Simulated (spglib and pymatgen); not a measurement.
# GdBe13: one structure

This cell was written in a non-standard basis with a shifted origin.

```
CELL_PARAMETERS angstrom
     -8.18601     3.86771     4.77131
      2.23502    -0.32820    -6.87493
      5.36379    -9.60228     6.01075
ATOMIC_POSITIONS crystal
  Be 0.18844 0.32654 0.82336
  Be 0.00762 0.06670 0.36948
  Be 0.46150 0.09960 0.59642
  Be 0.31358 0.22474 0.59642
  Be 0.10942 0.16850 0.24434
  Be 0.73456 0.52058 0.59642
  Be 0.58664 0.64572 0.59642
  Be 0.96150 0.52058 0.59642
  Be 0.52407 0.87266 0.59642
  Be 0.35970 0.77086 0.36948
  Be 0.43872 0.34988 0.94850
  Be 0.50762 0.41878 0.36948
  Be 0.81358 0.09960 0.59642
  Be 0.54052 0.32654 0.82336
  Be 0.04052 0.67862 0.82336
  Be 0.68844 0.97446 0.82336
  Be 0.93872 0.57682 0.94850
  Be 0.08664 0.22474 0.59642
  Be 0.60942 0.39544 0.24434
  Be 0.85970 0.41878 0.36948
  Be 0.66566 0.80376 0.94850
  Be 0.16566 0.57682 0.94850
  Be 0.88248 0.16850 0.24434
  Be 0.23456 0.64572 0.59642
  Be 0.02407 0.87266 0.59642
  Be 0.38248 0.94156 0.24434
  Gd 0.27407 0.37266 0.09642
  Gd 0.77407 0.37266 0.09642
```

**Question.** Determine the space group and list the independent atoms.

**Answer.** Cubic, point group m-3m, Pearson symbol cF112; the primitive cell holds 28 atoms. Sites, in one of the equivalent choices of origin:

Space group Fm-3c (No. 226); a = b = c = 10.234 Å, α = β = γ = 90.00°

```json
[
 {"atom": "Gd", "site": "8a", "symmetry": "432", "x": "0.2500", "y": "0.2500", "z": "0.2500"},
 {"atom": "Be", "site": "8b", "symmetry": "m-3.", "x": "0.0000", "y": "0.0000", "z": "0.0000"},
 {"atom": "Be", "site": "96i", "symmetry": "m..", "x": "0.0000", "y": "0.1760", "z": "0.1135"}
]
```

The structure is the DFT-relaxed one (GGA, GGA+U or r2SCAN) of Materials Project entry mp-1194291. By spglib and pymatgen, symprec 0.01 Å.
